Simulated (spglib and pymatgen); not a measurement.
## Nb2Se4O13 in Pc

Space group Pc (No. 7); a = 11.491 Å, b = 6.708 Å, c = 7.623 Å, α = 90.00°, β = 109.33°, γ = 90.00°

```csv
atom,site,symmetry,x,y,z
Nb,2a,1,0.6028,0.4946,0.4363
Nb,2a,1,0.9525,0.0031,0.3293
Se,2a,1,0.2908,0.5191,0.3934
Se,2a,1,0.2804,0.0724,0.5518
Se,2a,1,0.6146,0.0524,0.1738
Se,2a,1,0.9418,0.5514,0.0891
O,2a,1,0.3662,0.0998,0.0021
O,2a,1,0.1835,0.5836,0.1992
O,2a,1,0.2760,0.2460,0.3657
O,2a,1,0.5956,0.5810,0.1620
O,2a,1,0.4195,0.5294,0.3197
O,2a,1,0.5935,0.2114,0.3368
O,2a,1,0.7681,0.0080,0.2721
O,2a,1,0.9441,0.7085,0.2699
O,2a,1,0.9593,0.2891,0.4247
O,2a,1,0.1342,0.0219,0.9430
O,2a,1,0.9493,0.0810,0.0994
O,2a,1,0.7858,0.4833,0.4976
O,2a,1,0.6180,0.2110,0.9979
```

Question: List all atoms of the conventional cell.

Answer: 38 atoms, in fractional coordinates:

```csv
atom,x,y,z
Nb,0.6028,0.4946,0.4363
Nb,0.6028,0.5054,0.9363
Nb,0.9525,0.0031,0.3293
Nb,0.9525,0.9969,0.8293
Se,0.2908,0.4809,0.8934
Se,0.2908,0.5191,0.3934
Se,0.2804,0.0724,0.5518
Se,0.2804,0.9276,0.0518
Se,0.6146,0.0524,0.1738
Se,0.6146,0.9476,0.6738
Se,0.9418,0.4486,0.5891
Se,0.9418,0.5514,0.0891
O,0.3662,0.0998,0.0021
O,0.3662,0.9002,0.5021
O,0.1835,0.4164,0.6992
O,0.1835,0.5836,0.1992
O,0.2760,0.2460,0.3657
O,0.2760,0.7540,0.8657
O,0.5956,0.4190,0.6620
O,0.5956,0.5810,0.1620
O,0.4195,0.4706,0.8197
O,0.4195,0.5294,0.3197
O,0.5935,0.2114,0.3368
O,0.5935,0.7886,0.8368
O,0.7681,0.0080,0.2721
O,0.7681,0.9920,0.7721
O,0.9441,0.2915,0.7699
O,0.9441,0.7085,0.2699
O,0.9593,0.2891,0.4247
O,0.9593,0.7109,0.9247
O,0.1342,0.0219,0.9430
O,0.1342,0.9781,0.4430
O,0.9493,0.0810,0.0994
O,0.9493,0.9190,0.5994
O,0.7858,0.4833,0.4976
O,0.7858,0.5167,0.9976
O,0.6180,0.2110,0.9979
O,0.6180,0.7890,0.4979
```

Structure: Materials Project mp-29193, relaxed with DFT. Worked out with spglib and pymatgen to 0.01 Å.
